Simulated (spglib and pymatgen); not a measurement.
Simulated powder pattern, Co Kα, λ = 1.79026 Å (kinematic, ideal powder, no thermal factors, no anomalous dispersion; the 14 strongest lines at most, above 1 %, up to 2θ = 90°):

| 2θ (°) | I/Imax (%) |
|---|---|
| 26.22 | 35 |
| 27.99 | 15 |
| 38.72 | 100 |
| 40.54 | 50 |
| 41.77 | 69 |
| 46.27 | 50 |
| 49.99 | 47 |
| 53.96 | 11 |
| 57.84 | 19 |
| 73.01 | 19 |
| 73.76 | 17 |
| 76.62 | 27 |
| 77.08 | 24 |
| 80.63 | 27 |

Task: To which candidate does the pattern belong?
A. Zr6NiTe2, P-62m (No. 189), a = b = 7.7144 Å, c = 3.7125 Å, α = β = 90.00°, γ = 120.00°
B. Zr6NiBi2, P-62m (No. 189), a = b = 7.8928 Å, c = 3.7019 Å, α = β = 90.00°, γ = 120.00°
C. Zr6CuBi2, P-62m (No. 189), a = b = 7.8341 Å, c = 3.8080 Å, α = β = 90.00°, γ = 120.00°

Result: B, Zr6NiBi2, P-62m (No. 189), a = b = 7.8928 Å, c = 3.7019 Å, α = β = 90.00°, γ = 120.00°

Other candidates: Zr6CuBi2, DFT-relaxed, Materials Project mp-1078729; Zr6NiTe2, DFT-relaxed, Materials Project mp-1205792.

The structure is the DFT-relaxed one (GGA, GGA+U or r2SCAN) of Materials Project entry mp-1205899. (spglib and pymatgen; tolerance 0.01 Å.)
